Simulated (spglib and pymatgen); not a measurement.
Space group P-62m (No. 189); a = b = 7.5566 Å, c = 4.0718 Å, α = β = 90.00°, γ = 120.00°

```
atom  site  symmetry       x       y       z
----  ----  --------  ------  ------  ------
Sm      3g       m2m  0.5865  0.5865  0.5000
Mg      3f       m2m  0.2399  0.2399  0.0000
Pd      2c      -6..  0.3333  0.6667  0.0000
Pd      1b      -62m  0.0000  0.0000  0.5000
```

Q: What layers does a cut along (101) meet, and what is the surface unit cell?

A: Surface mesh 7.557 Å × 8.584 Å, angle 116.1°, area 58.24 Å². The stacking repeats (up to a lateral shift) every 3.457 Å. Layers (atoms within 0.1 Å grouped), per mesh:

```
layer  height (Å)  atoms  gap to next (Å)
-----  ----------  -----  ---------------
1            0.00  Pd Sm             0.58
2            0.58     Pd             0.32
3            0.90     Mg             0.53
4            1.43     Sm             0.30
5            1.73     Mg             0.30
6            2.03     Sm             0.53
7            2.56     Mg             0.32
8            2.88     Pd             0.58
```

The structure is the DFT-relaxed one (GGA, GGA+U or r2SCAN) of Materials Project entry mp-1079743. By spglib and pymatgen, symprec 0.01 Å.
